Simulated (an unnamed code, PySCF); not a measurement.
Reaction (SMILES): COB(F)F [difluoro(methoxy)borane] + 4 [H][H] (H2) → B (BH3) + C (CH4) + 2 F (HF) + O (H2O)
Structures are relaxed separately at B3LYP-D3(BJ)/def2-TZVP in the unnamed code, one conformer each, not searched for the lowest. Frequencies are from the unnamed code or PySCF.

Property: energy of full hydrogenation (enthalpy at 298 K, with B3LYP-D3(BJ) rigid-rotor harmonic-oscillator terms), in kcal/mol. Valence correlation only, unless marked. No spin-orbit coupling. No relativistic terms. CBS marks a two-point X^-3 extrapolation of the correlation energy; Hartree-Fock from the larger set.

```json
[
 {"level": "BLYP/def2-TZVPD", "program": "unnamed code", "energy of full hydrogenation (kcal/mol)": "___"},
 {"level": "r2SCAN-D3(BJ)/def2-TZVPD", "program": "unnamed code + dftd3", "energy of full hydrogenation (kcal/mol)": "79.3"},
 {"level": "wB97X/def2-TZVPD", "program": "unnamed code", "energy of full hydrogenation (kcal/mol)": "69.0"},
 {"level": "SCS-MP2/6-31G", "program": "unnamed code", "energy of full hydrogenation (kcal/mol)": "84.4"},
 {"level": "CCSD(T)/CBS(cc-pVTZ,cc-pVQZ)", "program": "unnamed code", "energy of full hydrogenation (kcal/mol)": "72.2"}
]
```

Task: Fill in the missing entries.

Result: 
- BLYP/def2-TZVPD, energy of full hydrogenation (kcal/mol): 72.9
